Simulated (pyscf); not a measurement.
PySCF, gas phase, ωB97X-D3(BJ)/def2-SVP geometries. MP2 and CC: frozen core, UHF for open shells. ΔMP2 is the change of the MP2 total energy from the triple- to the quadruple-zeta basis.

:HC–CH₃ [singlet] -> ethylene (H₂C=CH₂)
Surface: singlet. Broken: C–H. Formed: C–H. Give ΔE‡ and ΔE from CCSD(T)/def2-TZVPP + ΔMP2(QZVPP), relative to the reactant's lowest minimum found.

ΔE‡ = 1.6 kcal/mol, ΔE = -76.6 kcal/mol. Zero-point energy shifts the barrier by -0.7 kcal/mol. It is a hydrogen shift, with an imaginary mode of 710i cm⁻¹. This is the saddle that the search found; another between the same sides may lie lower. A restricted singlet here is unstable towards spin polarisation, as is usual where a triplet lies low; its energy is less safe. The CCSD(T) − MP2 part came from the unnamed code, without density fitting, on the same reference.
